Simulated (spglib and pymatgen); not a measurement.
**Ca2ScP3Pt7 in I-4m2**

Space group I-4m2 (No. 119); a = b = 4.0682 Å, c = 27.5110 Å, α = β = γ = 90.00°

| atom | site | symmetry | x | y | z |
|---|---|---|---|---|---|
| Ca | 4e | 2mm. | 0.0000 | 0.0000 | 0.3334 |
| Sc | 2b | -4m2 | 0.0000 | 0.0000 | 0.5000 |
| P | 4e | 2mm. | 0.0000 | 0.0000 | 0.1229 |
| P | 2d | -4m2 | 0.5000 | 0.0000 | 0.2500 |
| Pt | 4f | 2mm. | 0.5000 | 0.0000 | 0.0727 |
| Pt | 4f | 2mm. | 0.0000 | 0.5000 | 0.0743 |
| Pt | 4e | 2mm. | 0.0000 | 0.0000 | 0.2066 |
| Pt | 2a | -4m2 | 0.0000 | 0.0000 | 0.0000 |

### Question
Generate every atomic position in the conventional cell.

### Answer
26 atoms, in fractional coordinates:

```tsv
atom	x	y	z
Ca	0.0000	0.0000	0.3333
Ca	0.0000	0.0000	0.6667
Ca	0.5000	0.5000	0.1667
Ca	0.5000	0.5000	0.8333
Sc	0.0000	0.0000	0.5000
Sc	0.5000	0.5000	0.0000
P	0.0000	0.0000	0.1229
P	0.0000	0.0000	0.8771
P	0.5000	0.5000	0.3771
P	0.5000	0.5000	0.6229
P	0.0000	0.5000	0.7500
P	0.5000	0.0000	0.2500
Pt	0.0000	0.5000	0.5727
Pt	0.0000	0.5000	0.9273
Pt	0.5000	0.0000	0.0727
Pt	0.5000	0.0000	0.4273
Pt	0.0000	0.5000	0.0743
Pt	0.0000	0.5000	0.4257
Pt	0.5000	0.0000	0.5743
Pt	0.5000	0.0000	0.9257
Pt	0.0000	0.0000	0.2066
Pt	0.0000	0.0000	0.7934
Pt	0.5000	0.5000	0.2934
Pt	0.5000	0.5000	0.7066
Pt	0.0000	0.0000	0.0000
Pt	0.5000	0.5000	0.5000
```

Coordinates from mp-1227341 of the Materials Project (computed, not measured). Analysis: spglib and pymatgen, 0.01 Å.
